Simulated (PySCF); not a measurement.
C2H3BO3, SMILES C1C(=O)B(O)O1.

The structure is a stationary point at TPSSh-D3(BJ)/def2-SVP. This is a generated structure with no PubChem entry under its InChIKey; it may be hypothetical. The values are those of a single conformer.

All values below come from PySCF with M06-2X/def2-TZVP.

Symmetry labels are those of the subgroup Cs that the program uses (full group Cs).

Q: List the valence orbital energies around the gap with their symmetry. (The exact figures need the calculation; the answer reports its results.)

A: 
```
orbital  symmetry  energy (eV)
-------  --------  -----------
HOMO−7         A'       -15.25
HOMO−6         A'       -14.15
HOMO−5         A'       -13.59
HOMO−4         A"       -13.01
HOMO−3         A"       -12.71
HOMO−2         A'       -11.85
HOMO−1         A"       -10.80
HOMO           A'        -8.74
LUMO           A"        -0.99
LUMO+1         A'         0.96
LUMO+2         A'         1.87
LUMO+3         A"         2.39
```
